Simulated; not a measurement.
# What SiPb (model cell, started as CsCl type) distorts into, part 3 of 3

Aim: this structure of SiPb (model cell, started as CsCl type) is to be tested for unstable modes, and one is followed downhill.

DFT LDA, scalar-relativistic, plane waves, PAW.

So far. Step 5 (Energy along the mode, all amplitudes (two of the runs …): The lowest of the steps tried is at 0.45 Å, 28.6 meV/atom below the parent; the bottom of the well need not coincide with a step. Step 7 (The new phase in its own primitive cell): The largest force component left is 0.94 meV/Å and the pressure is -0.003 GPa, within the tolerances set. The cell now holds 22.70 Å³/atom. The relaxed cell has a, b, c = 6.627, 8.398, 3.262 Å (conventional setting).

The structure was built from a prototype and need not be the compound's stable phase.

**8. Modes of the new phase, k-mesh 8×8×12**

A relaxed structure may still be a saddle point, so its zone-centre modes are computed. No field response is asked, since the mesh shows no gap.

Contents of input.yaml:

```yaml
crystal:
  lattice:
    - [3.3136456226, -4.1991764891, 0.0]
    - [3.3136456226, 4.1991764891, 0.0]
    - [0.0, 0.0, 3.2624247239]
  atoms:
    - { symbol: Pb, position: [0.2928856056, 0.7071143944, 0.0] }
    - { symbol: Pb, position: [0.7071143944, 0.2928856056, 0.0] }
    - { symbol: Si, position: [0.1813777052, 0.1813777052, 0.5] }
    - { symbol: Si, position: [0.8186222948, 0.8186222948, 0.5] }
kpoints:
  mp_grid: { grid: [8, 8, 12] }
hamiltonian:
  xc: lda
scf:
  occupations: { method: methfessel_paxton, width: 0.15 }
output:
  eigenvalues: true
phonons:
  method: dfpt
```

Command:

```
dft run input.yaml --threads 4 --pin off --max-ram 7168MiB --backend cpu --events-out ev --progress --plain --runs-dir out
```

Numbers of over 12 decimals in the logs are rounded to 6 here.

The program printed:

```text
zone centre: on kpoints.mp_grid the ground state, and the responses unless they are solved on pairs of k-points, stand on 238 of the mesh's 768 k-points, reduced under 2 symmetry operations, with k and −k counted as one. Each operation leaves every solved displacement unchanged or reverses it
[...]
Crystal: 4 atoms, lattice volume = 90.791 Å³
Basis set: ecut = 420 eV, 1787 PW (Γ), exchange–correlation on 72×72×48 points (8 copies of the dense FFT grid, shifted against one another)
Bands: 22, of which v1, the nominal top of the filled ones, is band 18 counted from 1 (17 counted from 0)
Symmetry: 8 space group operations
k-points: 238 of 768 (irreducible under 2 space group operations, time reversal used)
[...]
SCF iter   1: F=—  HF=-24420.252011 eV  |F-HF|=—  |Δ(HF+E_count)|=         —  Δρ=5.28e-3  dr2=2.65e-2  ethr=1.77e-3  ⟨swp⟩=8.0  Hψ=60043  notcnv=0
[...]
SCF iter  10: F=-24420.242103 eV  HF=-24420.242103 eV  |F-HF|=7.28e-12  |Δ(HF+E_count)|=  2.91e-11  S|Δr|=    0.00e0  Δρ=2.63e-8  dr2=8.52e-13  ethr=1.00e-12  ⟨swp⟩=10.9  Hψ=35378  notcnv=0
SCF 1 converged in 10 iterations: F = -24420.242103 eV  dr2 = 8.52e-13
[...]
DFPT response loops at Γ: preconditioner auto → Kerker (q_TF=auto, 2.338 Å⁻¹) (partly filled bands, converged f_vac=0.000); β = 1.00, the filter's whole step (`scf.mixing.beta` (0.50) is not read by the response loops under this deck's `scf.mixing.preconditioner`; to damp them name `kerker` or `kerker_dos`, under which they read `scf.mixing.beta`, and type it under 1.00, their step now; both keys bind the ground state too); Broyden in place of MSR1
SCF converged after 10 iterations
[...]
Free energy (F): -24420.242103 eV
[...]
Internal energy: -24420.241698 eV  (E = F + TS)
E sigma→0 (E₀):  -24420.242002 eV
Entropy (-TS):   -0.000405 eV (-0.101 meV/atom)
Fermi energy:    10.353061 eV
[...]
--- Band table (eV; the first three rows and the last of 238) ---
  k-point 0: bands = [... 14 lower, 5.7605, 7.1773, 7.3004, 11.6982, 12.1562, 12.7338, 15.0167, 15.3871, ... 4 higher]
  k-point 1: bands = [... 14 lower, 5.8753, 7.2261, 7.4044, 10.8779, 12.2657, 12.6632, 14.2990, 16.3197, ... 4 higher]
  k-point 2: bands = [... 14 lower, 6.2145, 7.2799, 7.7110, 9.6137, 12.3144, 12.5769, 12.9512, 14.3646, ... 4 higher]
  k-point 237: bands = [... 14 lower, 5.4902, 5.5292, 6.3415, 6.5496, 12.4144, 12.6122, 14.0933, 14.2130, ... 4 higher]
--- Phonons (Γ-DFPT): 6 representative perturbations + reference, on 238 of 768 k-points (Σ response iterations 18) ---
  k mesh reduced under 2 symmetry operations, with k and −k counted as one. Each operation leaves every solved displacement unchanged or reverses it
  ASR residual: 6.265e-6 → 0.000e0 eV/Å²; symmetrization residual: 9.497e-6 eV/Å²
  ASR residual per site (eV/Å²): 6.26e-6 6.26e-6 4.41e-6 4.41e-6
  Γ frequencies (cm⁻¹): 0.00 0.00 0.00 17.33 48.31 60.88 62.76 67.97 74.26 101.33 144.59 322.78
  non-analytic LO–TO correction: not included (Born effective charges unavailable; polar crystals: no LO–TO splitting at Γ)
```

The job ended after 86 s (4 threads of Arm Neoverse V1, shared host; peak memory 1.9 GiB; 5.4 min of CPU time).

Numbers from this step:

```yaml
sum_rule_residual_before_enforcement: 6.26e-6 eV/Å²
point_group: mmm
highest_optical_mode_at_the_zone_centre_no_lo_to_term: 322.8 cm⁻¹
lowest_optical_zone_centre_mode: 17.33 cm⁻¹
```

Patterns of degenerate modes are one choice out of their space. Modes at Γ, with each element's share of the kinetic energy:

```csv
mode,frequency (cm⁻¹),symmetry,Pb %,Si %
1,0.0,acoustic,88,12
2,0.0,acoustic,88,12
3,0.0,acoustic,88,12
4,17.3,B3g,100,0
5,48.3,B3u,12,88
6,60.9,B1g,60,40
7,62.8,B1u,12,88
8,68.0,Ag,100,0
9,74.3,B2g,0,100
10,101.3,B1g,40,60
11,144.6,B2u,12,88
12,322.8,Ag,0,100
```

Displacements in mode 4 (17.3 cm⁻¹), the largest set to 1:
```
Pb1  0.00  0.00  1.00
Pb2  0.00  0.00 -1.00
Si3  0.00  0.00  0.00
Si4  0.00  0.00  0.00
```

Displacements in mode 7 (62.8 cm⁻¹), the largest set to 1:
```
Pb1  0.00  0.00 -0.14
Pb2  0.00  0.00 -0.14
Si3  0.00  0.00  1.00
Si4  0.00  0.00  1.00
```

Before it was imposed, the acoustic sum rule was missed by 6.3e-6 eV/Å². Small misses are needed for a sound result but don't prove that mesh and cutoff are converged. The lowest optical mode is real, 17.3 cm⁻¹.

**9. Outcome**

* unstable mode of the parent: q = (0, -0.5, -0.5), 49i cm⁻¹
* depth at the lowest point sampled: 28.6 meV/atom
* largest atomic shift at that point: 0.45 Å
* space group reached (within 0.01 Å): Cmmm
* energy gained over the parent (first relaxation, on the mesh of the frozen mode): 95.1 meV/atom
* volume per atom, phase reached: 22.7 Å³
* lowest optical zone-centre mode, phase reached: 17.3 cm⁻¹
* highest optical mode at the zone centre (no LO-TO term), phase reached: 323 cm⁻¹

Along this mode the structure falls into Cmmm, 95.1 meV/atom below the parent. At the parent's cell the well is 28.58 meV/atom deep on the steps tried, with its lowest point at a shift of 0.45 Å. Relaxing atoms and cell changes the gain by +66.55 meV/atom against the lowest step (energies at zero smearing). Most of the total comes from this relaxation. The new phase has no imaginary mode at the zone centre of its cell; other wavevectors were not checked. Of the 3 patterns followed to their end from this parent, this one ends 94.1 meV/atom above the lowest, Pmma. Each path keeps the symmetry of its pattern, so a lower phase may lie along a pattern not tried. With no gap, or one that is small against the smearing, the frequencies hang on the k mesh and the smearing, most of all near Kohn anomalies. Spin-orbit coupling is left out, which can matter for the heavy elements here. The starting cell was built on a prototype and not taken from a measurement, so the phase need not exist.

[Logs are printed without paths, hosts, clocks, repeated set-up lines and the standing remarks that a program may print on its own settings, such as how far it seeks lower states.]

[Hosts, paths, dates, database ids (printed as entryN), source tags and the programs' standing remarks are cut or masked in the printed files.]
